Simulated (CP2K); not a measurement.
**CP2K run on LaAl4 (P1, 5 atoms in the cell): self-consistent single point**

Level of theory: PBEsol, GPW, DZVP-MOLOPT-SR-GTH basis, GTH-PBE potentials (GTH_POTENTIALS) (CP2K 2026.2).

Input:

```
&GLOBAL
  PROJECT laal4
  RUN_TYPE ENERGY_FORCE
  PRINT_LEVEL LOW
&END GLOBAL
&FORCE_EVAL
  METHOD Quickstep
  STRESS_TENSOR ANALYTICAL
  &DFT
    BASIS_SET_FILE_NAME BASIS_MOLOPT
    BASIS_SET_FILE_NAME BASIS_MOLOPT_UCL
    POTENTIAL_FILE_NAME GTH_POTENTIALS
    &QS
      METHOD GPW
      EPS_DEFAULT 1E-10
    &END QS
    &MGRID
      CUTOFF 500
      REL_CUTOFF 50
      NGRIDS 5
    &END MGRID
    &SCF
      SCF_GUESS ATOMIC
      EPS_SCF 1E-6
      MAX_SCF 100
      ADDED_MOS 5
      &DIAGONALIZATION
        ALGORITHM STANDARD
      &END DIAGONALIZATION
      &MIXING
        METHOD BROYDEN_MIXING
        ALPHA 0.3
        NBUFFER 8
        BETA 1.5
      &END MIXING
      &SMEAR ON
        METHOD METHFESSEL_PAXTON
        SIGMA [eV] 0.272
      &END SMEAR
    &END SCF
    &KPOINTS
      SCHEME MACDONALD 5 5 6 0 0 0.08333333333
    &END KPOINTS
    &XC
      &XC_FUNCTIONAL
        &PBE
          PARAMETRIZATION PBESOL
        &END PBE
      &END XC_FUNCTIONAL
    &END XC
    &PRINT
      &MO
        EIGENVALUES T
        OCCUPATION_NUMBERS T
        NDIGITS 8
        FILENAME mo
        &EACH
          QS_SCF 0
        &END EACH
        ADD_LAST NUMERIC
      &END MO
      &MULLIKEN OFF
      &END MULLIKEN
    &END PRINT
  &END DFT
  &SUBSYS
    &CELL
      A 6.38022100 0.00000000 0.00000000
      B 3.41569700 5.38889900 0.00000000
      C -4.89036200 -2.70825900 3.07520900
      PERIODIC XYZ
    &END CELL
    &COORD
      La      -0.04249611    -0.06818891    -0.04849605
      Al       6.04129895     3.31880502     0.09471951
      Al       3.76798735     2.06532408    -0.05615639
      Al       1.73936392     2.72126931     1.59082099
      Al       3.19532286     0.03232411     1.49432093
    &END COORD
    &KIND La
      BASIS_SET DZVP-MOLOPT-SR-GTH-q11
      POTENTIAL GTH-PBE-q11
    &END KIND
    &KIND Al
      BASIS_SET DZVP-MOLOPT-SR-GTH-q3
      POTENTIAL GTH-PBE-q3
    &END KIND
  &END SUBSYS
  &PRINT
    &FORCES ON
    &END FORCES
    &STRESS_TENSOR ON
    &END STRESS_TENSOR
  &END PRINT
&END FORCE_EVAL
```

Output, abridged:

```
 GLOBAL| Method name                                                        CP2K
 GLOBAL| Project name                                                      laal4
 GLOBAL| Run type                                                   ENERGY_FORCE

 TOTAL NUMBERS AND MAXIMUM NUMBERS

  Total number of            - Atomic kinds:                                   2
                             - Atoms:                                          5
                             - Shell sets:                                     5
                             - Shells:                                        28
                             - Primitive Cartesian functions:                 23
                             - Cartesian basis functions:                     87
                             - Spherical basis functions:                     78

  Maximum angular momentum of- Orbital basis functions:                        3
                             - Local part of the GTH pseudopotential:          2
                             - Non-local part of the GTH pseudopotential:      3

 SCF PARAMETERS         Density guess:                                    ATOMIC
                        max_scf:                                             100
                        max_diis:                                              4
                        eps_scf:                                        1.00E-06
                        eps_diis:                                       1.00E-01
                        eps_eigval:                                     1.00E-05
                        level_shift [a.u.]:                             0.000000
                        added MOs                                         5    0
                        Mixing method:                            BROYDEN_MIXING
                                                charge density mixing in g-space
                        Smear method:                          METHFESSEL_PAXTON
                        Smearing width (sigma) [a.u.]:                  1.00E-02
                        Accuracy threshold:                             1.00E-10
                        No outer SCF

 Extrapolation method: initial_guess

 Number of electrons:                                                         23
 Number of occupied orbitals:                                                 12
 Number of molecular orbitals:                                                17

 Number of orbital functions:                                                 78
 Number of independent orbital functions:                                     78

 SCF WAVEFUNCTION OPTIMIZATION

  Step     Update method      Time    Convergence         Total energy    Change
     1 NoMix/Diag. 0.30E+00      -     1.24890862       -40.6817707359 -4.07E+01
     2 Broy./Diag. 0.30E+00      -     0.01519535       -40.3348079034  3.47E-01
     3 Broy./Diag. 0.30E+00      -     0.07639281       -39.9875622591  3.47E-01
     4 Broy./Diag. 0.30E+00      -     0.00225028       -39.9923940347 -4.83E-03
     5 Broy./Diag. 0.30E+00      -     0.00237261       -39.9640130949  2.84E-02
     6 Broy./Diag. 0.30E+00      -     0.00057390       -39.9585677085  5.45E-03
     7 Broy./Diag. 0.30E+00      -     0.00064697       -39.9589606342 -3.93E-04
   [... 2 lines left out ...]
    10 Broy./Diag. 0.30E+00      -     0.00001125       -39.9598201153 -2.26E-04
    11 Broy./Diag. 0.30E+00      -     0.00000563       -39.9598561457 -3.60E-05
    12 Broy./Diag. 0.30E+00      -     0.00000346       -39.9598678200 -1.17E-05
    13 Broy./Diag. 0.30E+00      -     0.00000112       -39.9598771395 -9.32E-06
    14 Broy./Diag. 0.30E+00      -     0.00000064       -39.9598777339 -5.94E-07

  *** SCF run converged in    14 steps ***

  Electronic density on regular grids:        -22.9999999997        0.0000000003
  Core density on regular grids:               22.9999999955       -0.0000000045
  Total charge density on r-space grids:       -0.0000000042
  Total charge density g-space grids:          -0.0000000042

  Overlap energy of the core charge distribution:               0.00000000000017
  Self energy of the core charge distribution:                -86.36846148142288
  Core Hamiltonian energy:                                     17.20471222824781
  Hartree energy:                                              36.69674947192459
  Exchange-correlation energy:                                 -7.49275866073357
  Smearing free energy correction:                             -0.00011929160767
  Fermi energy:                                                 0.27642979752787

  Total energy:                                               -39.95987773386810

 ENERGY| Total FORCE_EVAL ( QS ) energy [hartree]            -39.959876784799683

 FORCES| Atomic forces [hartree/bohr]
 FORCES|   Atom     x               y               z               |f|
 FORCES|      1  3.57401429E-03  5.11201251E-03  5.35003305E-03   8.21760936E-03
 FORCES|      2 -2.52011852E-03 -5.22662143E-03 -1.09693729E-02   1.24095008E-02
 FORCES|      3  4.98916152E-03  1.03160691E-02  5.16050319E-03   1.25675697E-02
 FORCES|      4 -2.15465107E-03 -1.16919989E-02 -5.50179540E-03   1.31001951E-02
 FORCES|      5 -3.88839960E-03  1.49054110E-03  5.96063682E-03   7.27121417E-03
 FORCES| Sum     6.62279424E-09  2.38307153E-09  4.79730797E-09
 FORCES| Total atomic force                                       8.51789864E-09

 STRESS| Analytical stress tensor [bar]
 STRESS|                        x                   y                   z
 STRESS|      x       -8.68380657071E+03   4.39212048951E+03   4.64872202098E+03
 STRESS|      y        4.39212048951E+03   1.08428163188E+04   8.40295683744E+03
 STRESS|      z        4.64872202098E+03   8.40295683744E+03   1.63202130963E+03
 STRESS| 1/3 Trace                                             1.26367701924E+03
```

The run converged in 14 iterations.

The starting cell comes from a database of computed structures (which also holds hypothetical and non-ambient phases and stackings), without a prior relaxation at this level. Its atoms were displaced at random from the sites of space group no. 71. Values carry the incompleteness of an atom-centred basis. The potentials were made for another functional than the one used.

Cost on one core of a shared machine: roughly 3 min.
